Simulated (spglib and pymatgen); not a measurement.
Total pair distribution g(r) of the ideal crystal, all pairs weighted alike, broadened by a Gaussian of σ = 0.08 Å:

```json
[
 {"r (Å)": "2.2", "g(r)": "0.00"},
 {"r (Å)": "2.3", "g(r)": "0.03"},
 {"r (Å)": "2.4", "g(r)": "0.61"},
 {"r (Å)": "2.5", "g(r)": "2.60"},
 {"r (Å)": "2.6", "g(r)": "2.38"},
 {"r (Å)": "2.7", "g(r)": "0.96"},
 {"r (Å)": "2.8", "g(r)": "1.93"},
 {"r (Å)": "2.9", "g(r)": "3.25"},
 {"r (Å)": "3.0", "g(r)": "2.46"},
 {"r (Å)": "3.1", "g(r)": "2.00"},
 {"r (Å)": "3.2", "g(r)": "1.58"},
 {"r (Å)": "3.3", "g(r)": "0.35"},
 {"r (Å)": "3.4", "g(r)": "0.40"},
 {"r (Å)": "3.5", "g(r)": "0.79"},
 {"r (Å)": "3.6", "g(r)": "0.34"},
 {"r (Å)": "3.7", "g(r)": "0.04"},
 {"r (Å)": "3.8", "g(r)": "0.16"},
 {"r (Å)": "3.9", "g(r)": "1.23"},
 {"r (Å)": "4.0", "g(r)": "2.06"},
 {"r (Å)": "4.1", "g(r)": "0.88"},
 {"r (Å)": "4.2", "g(r)": "0.53"},
 {"r (Å)": "4.3", "g(r)": "0.43"},
 {"r (Å)": "4.4", "g(r)": "0.08"},
 {"r (Å)": "4.5", "g(r)": "0.05"},
 {"r (Å)": "4.6", "g(r)": "0.69"},
 {"r (Å)": "4.7", "g(r)": "2.12"},
 {"r (Å)": "4.8", "g(r)": "1.71"},
 {"r (Å)": "4.9", "g(r)": "1.75"},
 {"r (Å)": "5.0", "g(r)": "2.17"},
 {"r (Å)": "5.1", "g(r)": "1.64"},
 {"r (Å)": "5.2", "g(r)": "0.45"},
 {"r (Å)": "5.3", "g(r)": "0.03"},
 {"r (Å)": "5.4", "g(r)": "0.02"},
 {"r (Å)": "5.5", "g(r)": "0.41"},
 {"r (Å)": "5.6", "g(r)": "1.76"},
 {"r (Å)": "5.7", "g(r)": "1.95"},
 {"r (Å)": "5.8", "g(r)": "0.66"},
 {"r (Å)": "5.9", "g(r)": "0.07"},
 {"r (Å)": "6.0", "g(r)": "0.05"}
]
```

Task: Which structure gives this pair distribution?
A) KPrS2, R-3m, hexagonal axes (No. 166), a = b = 4.2220 Å, c = 22.0388 Å, α = β = 90.00°, γ = 120.00°
B) Pr2SO2, P-3m1 (No. 164), a = b = 4.0079 Å, c = 6.8797 Å, α = β = 90.00°, γ = 120.00°
C) PrSF, P4/nmm, origin choice 1 (No. 129), a = b = 3.9813 Å, c = 6.9619 Å, α = β = γ = 90.00°
D) YSF, P4/nmm, origin choice 1 (No. 129), a = b = 3.7730 Å, c = 6.8267 Å, α = β = γ = 90.00°

Result: C, PrSF, P4/nmm, origin choice 1 (No. 129), a = b = 3.9813 Å, c = 6.9619 Å, α = β = γ = 90.00°

Other candidates: YSF, DFT-relaxed, Materials Project mp-10086; Pr2SO2, DFT-relaxed, Materials Project mp-3236; KPrS2, DFT-relaxed, Materials Project mp-15782.

The structure is the DFT-relaxed one (GGA, GGA+U or r2SCAN) of Materials Project entry mp-3992. Worked out with spglib and pymatgen to 0.01 Å.
